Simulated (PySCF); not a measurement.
Gas-phase reaction: InH + H2 → InH3

Method: PySCF energies (xtb for GFN2) plus ideal-gas RRHO corrections (1 bar). † marks an energy on the PBE0/def2-TZVP geometry and frequencies; other levels use their own. MP2 freezes the core. All species are closed-shell singlets. B3LYP is the form with VWN-RPA correlation. In: scalar-relativistic def2 core potential, no spin-orbit coupling. InH, InH3: computed as isolated molecules; such fragments, hydroxides, amides, oligomers or adducts are transient or little studied in the gas. MP2 isn't extrapolated to the basis-set limit; its ΔH°(298 K) is -18.4 kJ in def2-SVP and -2.4 kJ in def2-TZVPP. The harmonic model lacks anharmonicity and excited electronic states, which grow with temperature; levels with a mode under 35 cm⁻¹ are left out.

```tsv
level	ΔE electronic, kJ	ΔH°(298 K), kJ	ΔS°(298 K), J/K	ΔG°(1400 K), kJ
B3LYP/def2-TZVP†	9	12	-109	168
BLYP/def2-TZVP†	24	26	-109	182
GFN2-xTB	44	47	-110	204
HF/def2-TZVP†	-10	-8	-109	148
M06-2X/def2-TZVP†	0	2	-109	158
MP2/def2-SVP†	-21	-18	-109	138
PBE0/def2-SVP†	-17	-14	-109	142
PBE0/def2-TZVP	-15	-12	-109	144
r2SCAN/def2-TZVP†	-17	-14	-109	142
ωB97M-V/def2-TZVP†	-19	-17	-109	139
```
ΔH° is lowest at MP2/def2-SVP† and highest at GFN2-xTB. No reference value is set beside these.
